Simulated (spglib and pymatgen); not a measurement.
The cell below is in an arbitrary setting: basis, origin, orientation and order of atoms are not standard.

```cif
data_Nd2Tm6
_chemical_formula_sum 'Nd2 Tm6'
_space_group_name_H-M_alt 'P 1'
_space_group_IT_number 1
_cell_length_a 7.18903
_cell_length_b 13.70885
_cell_length_c 7.18903
_cell_angle_alpha 90.000
_cell_angle_beta 60.000
_cell_angle_gamma 38.130
loop_
_space_group_symop_operation_xyz
  'x, y, z'
loop_
_atom_site_label
_atom_site_type_symbol
_atom_site_fract_x
_atom_site_fract_y
_atom_site_fract_z
_atom_site_occupancy
Nd1 Nd 0.21133 0.50680 0.47152 1
Nd2 Nd 0.87800 0.00680 0.63818 1
Tm1 Tm 0.87326 0.00680 0.14055 1
Tm2 Tm 0.70896 0.50680 0.47625 1
Tm3 Tm 0.21607 0.50680 0.96915 1
Tm4 Tm 0.38037 0.00680 0.63345 1
Tm5 Tm 0.38037 0.00680 0.14055 1
Tm6 Tm 0.70896 0.50680 0.96915 1
```

**Question.** Determine the space group and list the independent atoms.

**Answer.** Hexagonal, point group 6/mmm, Pearson symbol hP8; the primitive cell holds 8 atoms. Sites, in one of the equivalent choices of origin:

Space group P6₃/mmc (No. 194); a = b = 7.189 Å, c = 5.735 Å, α = β = 90.00°, γ = 120.00°

| atom | site | symmetry | x | y | z |
|---|---|---|---|---|---|
| Nd | 2d | -6m2 | 0.6667 | 0.3333 | 0.2500 |
| Tm | 6h | mm2 | 0.1643 | 0.3286 | 0.2500 |

Coordinates from mp-1186332 of the Materials Project (computed, not measured). By spglib and pymatgen, symprec 0.01 Å.
